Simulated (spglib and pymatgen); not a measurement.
Space group Pmmm (No. 47); a = 3.6478 Å, b = 3.6816 Å, c = 7.2305 Å, α = β = γ = 90.00°

```json
[
 {"atom": "Fe", "site": "2t", "symmetry": "mm2", "x": "0.5000", "y": "0.5000", "z": "0.2539"},
 {"atom": "Fe", "site": "1g", "symmetry": "mmm", "x": "0.0000", "y": "0.5000", "z": "0.5000"},
 {"atom": "Ni", "site": "1e", "symmetry": "mmm", "x": "0.0000", "y": "0.5000", "z": "0.0000"},
 {"atom": "Ni", "site": "1d", "symmetry": "mmm", "x": "0.5000", "y": "0.0000", "z": "0.5000"},
 {"atom": "Ni", "site": "1b", "symmetry": "mmm", "x": "0.5000", "y": "0.0000", "z": "0.0000"},
 {"atom": "Pt", "site": "2q", "symmetry": "mm2", "x": "0.0000", "y": "0.0000", "z": "0.2496"}
]
```

Q: Decompose the zone-centre vibrations into irreducible representations and say which are IR or Raman active.

A: Point group mmm, 8 atoms in the primitive cell, 24 modes. Γ = 2Ag + 2B2g + 2B3g + 6B1u + 6B2u + 6B3u. Acoustic: B1u + B2u + B3u. IR active: 5B1u + 5B2u + 5B3u. Raman active: 2Ag + 2B2g + 2B3g. Silent: none. (Labels as in phonopy's character tables, standard setting.)

Coordinates from mp-1224927 of the Materials Project (computed, not measured). (spglib and pymatgen; tolerance 0.01 Å.)
